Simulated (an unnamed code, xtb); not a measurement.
PBE against B3LYP (VWN5) for [Ga(Me)2(NH3)]+, multiplicity 1. Each level is taken at its own relaxed geometries (xtb for GFN2-xTB; the unnamed code for the rest; where no basis is named, def2-TZVP; DFT functionals carry a dispersion term only where D3 is named).

The structure compared is the lowest at B3LYP (VWN5) among those that both levels reach and that pass the checks made (modes over 15 cm⁻¹, clear bonding, no singlet with degenerate open orbitals and, where defined, T1 under 0.022 for singlets or 0.03 for open shells and <S²> within 0.1 of the pure value). Its geometry at B3LYP (VWN5):

```xyz
13

Ga    -0.3926    -0.0005     0.0245
C     -0.9020    -1.8785     0.0278
H     -0.5004    -2.3724     0.9154
H     -0.5026    -2.3804    -0.8557
H     -1.9866    -1.9784     0.0317
C     -0.8954     1.8786     0.0809
H     -1.9797     1.9819     0.0822
H     -0.4897     2.4055    -0.7850
H     -0.4971     2.3445     0.9849
N      1.7489    -0.0013    -0.1027
H      2.0652     0.0743    -1.0701
H      2.1631    -0.8552     0.2695
H      2.1690     0.7821     0.3968
```
Charge +1, spin multiplicity 1.

| quantity | GFN2-xTB | PBE | B3LYP (VWN5) | PBE − B3LYP (VWN5) |
|---|---|---|---|---|
| mean C–Ga bond (Å) | 2.036 | 1.943 | 1.946 | -0.003 |
| mean C–H bond (Å) | 1.093 | 1.099 | 1.091 | +0.008 |
| mean N–Ga bond (Å) | 2.262 | 2.148 | 2.145 | +0.003 |
| mean N–H bond (Å) | 1.022 | 1.027 | 1.020 | +0.007 |
| highest mode (cm⁻¹) | 3330 | 3456 | 3519 | -63 |
| harmonic zero-point energy (kcal/mol) | 64.61 | 67.48 | 69.09 | -1.61 |

The ab initio and DFT runs are restricted. Only some starts were tried; other isomers or loose complexes may lie lower. Modes are matched by rank, not by symmetry. 

B3LYP (VWN5) is itself an approximate functional, so these are differences between two approximations. Differences are taken before rounding.
Bonds are judged by distance (1.2 times the sum of covalent radii, 1.32 for bridging hydrogen, 1.5 where pieces are held stiffly; atoms across a flat four-ring of two O, N, S or halogen bridges, and doubly bridged s-block atoms, are not joined).
